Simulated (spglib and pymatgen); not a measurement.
## Sm3CuSiS7 structure problem

Space group P6₃ (No. 173); a = b = 10.096 Å, c = 5.755 Å, α = β = 90.00°, γ = 120.00°

```tsv
atom	site	symmetry	x	y	z
Sm	6c	1	0.3564	0.2317	0.2501
Si	2b	3..	0.3333	0.6667	0.3374
Cu	2a	3..	0.0000	0.0000	0.2201
S	6c	1	0.0889	0.2539	0.2322
S	6c	1	0.1104	0.5870	0.4835
S	2b	3..	0.6667	0.3333	0.4702
```

Q: List the spots of the zero-order Laue zone for the beam along [211].

A: one of each Friedel pair, out to 0.59 1/Å (kinematic intensities, thin crystal, no double diffraction; above 0.5 % of the strongest):

```csv
hkl,g (1/Å),d (Å),I (%)
1 -1 -1,0.208,4.807,8.2
0 1 -1,0.208,4.807,8.2
2 -3 -1,0.349,2.866,17
1 -3 1,0.349,2.866,11
1 0 -2,0.366,2.733,41
2 -4 0,0.396,2.524,100
2 -2 -2,0.416,2.404,28
0 2 -2,0.416,2.404,28
3 -5 -1,0.528,1.894,7.4
2 -5 1,0.528,1.894,9.0
3 -4 -2,0.539,1.854,28
1 -4 2,0.539,1.854,11
2 -1 -3,0.558,1.793,4.5
1 1 -3,0.558,1.793,4.5
3 -6 0,0.594,1.683,6.7
```

The structure is the DFT-relaxed one (GGA, GGA+U or r2SCAN) of Materials Project entry mp-554097. (spglib and pymatgen; tolerance 0.01 Å.)
